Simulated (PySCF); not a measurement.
Gas-phase reaction: GaNH₂ + 4 H → GaH₃.NH₃

Energies from PySCF, thermal terms from the rigid-rotor harmonic-oscillator model, ideal gas at 1 bar. † marks an energy on the PBE0/def2-TZVP geometry and frequencies; other levels use their own. MP2 and CCSD(T) freeze the core. 6-31G* has spherical d functions here. Open shells (unrestricted): H (multiplicity 2); the rest are closed-shell singlets. B3LYP is the form with VWN-RPA correlation. Ga: all electrons, no relativistic terms. Adducts (GaH₃.NH₃) have no counterpoise correction, and HF, PBE, BLYP, B3LYP and PBE0 lack dispersion. GaNH₂, GaH₃.NH₃: computed as isolated molecules; such fragments, hydroxides, amides, oligomers or adducts are transient or little studied in the gas. MP2 isn't extrapolated to the basis-set limit; its ΔH°(298 K) is -903.7 kJ in def2-SVP and -923.9 kJ in def2-TZVPP. CCSD(T) isn't extrapolated to the basis-set limit; its ΔH°(298 K) is -940.3 kJ in def2-SVP and -965.4 kJ in def2-TZVPP. The harmonic model lacks anharmonicity and excited electronic states, which grow with temperature; levels with a mode under 35 cm⁻¹ are left out. Soft modes under 120 cm⁻¹ make the harmonic entropy rough for GaH₃.NH₃.

```tsv
level	ΔE electronic, kJ	ΔH°(298 K), kJ	ΔS°(298 K), J/K	ΔG°(600 K), kJ
B3LYP/def2-TZVP†	-1013	-941	-427	-679
CCSD(T)/def2-SVP†	-1013	-940	-427	-679
HF/6-31G*	-832	-755	-425	-495
M06-2X/def2-TZVP†	-1008	-935	-427	-674
MP2/def2-SVP†	-977	-904	-427	-642
MP2/def2-TZVPP†	-997	-924	-427	-663
PBE0/def2-SVP†	-1014	-942	-427	-680
```
ΔH° is lowest at PBE0/def2-SVP† and highest at HF/6-31G*. No reference value is set beside these.
